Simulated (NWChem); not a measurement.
# C$_{3}$H$_{6}$O$_{2}$Si; SMILES [SiH3]OC1=COC1

```xyz
12

Si     0.1614    -2.1551     0.1688
O     -0.6149    -0.7928    -0.4391
C     -0.2839     0.4738    -0.1557
C     -0.9203     1.6035     0.1889
O      0.1939     2.4333     0.1819
C      0.9864     1.2899    -0.2079
H      0.0553    -2.1960     1.6574
H     -0.5288    -3.3156    -0.4491
H      1.6042    -2.1363    -0.2193
H     -1.9185     1.9777     0.4173
H      1.4348     1.4387    -1.2030
H      1.7693     1.0764     0.5380
```
Atoms are numbered in this order, from 1.

Program: NWChem. All runs use the structure optimised with PBE0/def2-SVP. Level B3LYP/def2-SVP: single points from the atomic guess with DIIS by default; each run changes one setting, and all converged runs end within 0.3 mHa of each other. NWChem's automatic level shift, which a small gap switches on, acted in some of these runs.

Question: Which setting needs the most SCF iterations, or fails (core-Hamiltonian guess; occupation smearing of 0.005 Ha; defaults; DIIS on 3 Fock matrices; no level shifting; no DIIS, 40 % damping)?

Answer: no DIIS, 40 % damping, with 98 against 9 for the defaults.
```
setting                          SCF iterations
-------------------------------  --------------
defaults                                      9
no level shifting                             9
no DIIS, 40 % damping                        98
core-Hamiltonian guess                       19
DIIS on 3 Fock matrices                      10
occupation smearing of 0.005 Ha               9
```
